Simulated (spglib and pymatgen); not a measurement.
**TlNiCl₃ in P6₃/mmc**

Space group P6₃/mmc (No. 194); a = b = 6.861 Å, c = 5.861 Å, α = β = 90.00°, γ = 120.00°

| atom | site | symmetry | x | y | z |
|---|---|---|---|---|---|
| Tl | 2d | -6m2 | 0.6667 | 0.3333 | 0.2500 |
| Ni | 2a | -3m. | 0.0000 | 0.0000 | 0.0000 |
| Cl | 6h | mm2 | 0.1596 | 0.3192 | 0.2500 |

Question: Generate every atomic position in the conventional cell.

Answer: 10 atoms, in fractional coordinates:

```csv
atom,x,y,z
Tl,0.3333,0.6667,0.7500
Tl,0.6667,0.3333,0.2500
Ni,0.0000,0.0000,0.0000
Ni,0.0000,0.0000,0.5000
Cl,0.1596,0.3192,0.2500
Cl,0.1596,0.8404,0.2500
Cl,0.3192,0.1596,0.7500
Cl,0.6808,0.8404,0.2500
Cl,0.8404,0.1596,0.7500
Cl,0.8404,0.6808,0.7500
```

Coordinates from mp-1205652 of the Materials Project (computed, not measured). Analysis: spglib and pymatgen, 0.01 Å.
